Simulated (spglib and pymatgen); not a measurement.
Space group C2/m (No. 12); a = 13.424 Å, b = 5.656 Å, c = 7.284 Å, α = γ = 90.00°, β = 111.46°

```json
[
 {"atom": "V", "site": "4i", "symmetry": "m", "x": "0.1657", "y": "0.0000", "z": "0.6480"},
 {"atom": "Bi", "site": "4i", "symmetry": "m", "x": "0.0129", "y": "0.5000", "z": "0.2503"},
 {"atom": "Pb", "site": "4i", "symmetry": "m", "x": "0.1577", "y": "0.0000", "z": "0.1125"},
 {"atom": "O", "site": "4g", "symmetry": "2", "x": "0.0000", "y": "0.2631", "z": "0.0000"},
 {"atom": "O", "site": "4i", "symmetry": "m", "x": "0.1956", "y": "0.5000", "z": "0.2859"},
 {"atom": "O", "site": "8j", "symmetry": "1", "x": "0.3656", "y": "0.2506", "z": "0.2406"},
 {"atom": "O", "site": "4i", "symmetry": "m", "x": "0.1002", "y": "0.0000", "z": "0.3932"}
]
```

**Question.** Which lines does a powder of this crystal give with neutron radiation (λ = 1.5401 Å)?

**Answer.** Simulated powder pattern, neutron, λ = 1.5401 Å (kinematic, ideal powder, no thermal factors, coherent scattering alone; the 30 strongest lines at most, above 1 %, up to 2θ = 90°):

| 2θ (°) | d (Å) | I/Imax (%) | hkl |
|---|---|---|---|
| 13.05 | 6.779 | 22 | (001) |
| 26.26 | 3.389 | 24 | (002) |
| 26.55 | 3.353 | 36 | (310) |
| 29.24 | 3.051 | 47 | (-1 1 2) |
| 33.07 | 2.706 | 18 | (311) |
| 35.32 | 2.539 | 28 | (-2 2 1) |
| 36.98 | 2.428 | 30 | (-2 0 3) |
| 39.19 | 2.296 | 100 | (221) |
| 39.38 | 2.286 | 26 | (510) |
| 40.35 | 2.233 | 40 | (-6 0 1) |
| 41.82 | 2.158 | 16 | (-4 2 1) |
| 43.41 | 2.082 | 20 | (600) |
| 44.86 | 2.018 | 84 | (-4 2 2) |
| 45.90 | 1.975 | 16 | (511) |
| 46.19 | 1.963 | 19 | (113) |
| 47.27 | 1.921 | 18 | (-6 0 3) |
| 53.28 | 1.717 | 18 | (-6 2 2)+(330) |
| 54.31 | 1.687 | 23 | (-1 1 4) |
| 54.83 | 1.672 | 19 | (-1 3 2) |
| 55.44 | 1.656 | 19 | (512) |
| 56.98 | 1.614 | 19 | (422) |
| 66.00 | 1.414 | 38 | (040) |
| 74.29 | 1.275 | 15 | (532) |
| 76.10 | 1.249 | 19 | (-6 2 5)+(10 0 0) |
| 78.14 | 1.222 | 18 | (-2 4 3) |
| 78.84 | 1.213 | 18 | (-10 2 2) |
| 80.28 | 1.195 | 27 | (-6 4 1) |
| 81.18 | 1.184 | 28 | (424) |
| 82.34 | 1.170 | 15 | (640) |
| 85.10 | 1.139 | 16 | (-6 4 3) |

Coordinates from mp-23637 of the Materials Project (computed, not measured). Analysis: spglib and pymatgen, 0.01 Å.
